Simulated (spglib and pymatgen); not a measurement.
Space group C2/c (No. 15); a = 9.6282 Å, b = 8.5926 Å, c = 5.3185 Å, α = γ = 90.00°, β = 109.93°

```tsv
atom	site	symmetry	x	y	z
Li	4e	2	0.0000	0.7414	0.2500
V	4e	2	0.0000	0.0954	0.2500
Si	8f	1	0.2029	0.4098	0.2275
O	8f	1	0.1168	0.0863	0.6579
O	8f	1	0.3554	0.0039	0.0630
O	8f	1	0.1298	0.2410	0.1693
```

### Question
List all atoms of the conventional cell.

### Answer
40 atoms, in fractional coordinates:

| atom | x | y | z |
|---|---|---|---|
| Li | 0.0000 | 0.2586 | 0.7500 |
| Li | 0.0000 | 0.7414 | 0.2500 |
| Li | 0.5000 | 0.2414 | 0.2500 |
| Li | 0.5000 | 0.7586 | 0.7500 |
| V | 0.0000 | 0.0954 | 0.2500 |
| V | 0.0000 | 0.9046 | 0.7500 |
| V | 0.5000 | 0.4046 | 0.7500 |
| V | 0.5000 | 0.5954 | 0.2500 |
| Si | 0.2029 | 0.4098 | 0.2275 |
| Si | 0.2029 | 0.5902 | 0.7275 |
| Si | 0.2971 | 0.0902 | 0.7725 |
| Si | 0.2971 | 0.9098 | 0.2725 |
| Si | 0.7029 | 0.0902 | 0.7275 |
| Si | 0.7029 | 0.9098 | 0.2275 |
| Si | 0.7971 | 0.4098 | 0.2725 |
| Si | 0.7971 | 0.5902 | 0.7725 |
| O | 0.1168 | 0.0863 | 0.6579 |
| O | 0.1168 | 0.9137 | 0.1579 |
| O | 0.3832 | 0.4137 | 0.3421 |
| O | 0.3832 | 0.5863 | 0.8421 |
| O | 0.6168 | 0.4137 | 0.1579 |
| O | 0.6168 | 0.5863 | 0.6579 |
| O | 0.8832 | 0.0863 | 0.8421 |
| O | 0.8832 | 0.9137 | 0.3421 |
| O | 0.1446 | 0.4961 | 0.9370 |
| O | 0.1446 | 0.5039 | 0.4370 |
| O | 0.3554 | 0.0039 | 0.0630 |
| O | 0.3554 | 0.9961 | 0.5630 |
| O | 0.6446 | 0.0039 | 0.4370 |
| O | 0.6446 | 0.9961 | 0.9370 |
| O | 0.8554 | 0.4961 | 0.5630 |
| O | 0.8554 | 0.5039 | 0.0630 |
| O | 0.1298 | 0.2410 | 0.1693 |
| O | 0.1298 | 0.7590 | 0.6693 |
| O | 0.3702 | 0.2590 | 0.8307 |
| O | 0.3702 | 0.7410 | 0.3307 |
| O | 0.6298 | 0.2590 | 0.6693 |
| O | 0.6298 | 0.7410 | 0.1693 |
| O | 0.8702 | 0.2410 | 0.3307 |
| O | 0.8702 | 0.7590 | 0.8307 |

Coordinates from mp-19043 of the Materials Project (computed, not measured). (spglib and pymatgen; tolerance 0.01 Å.)
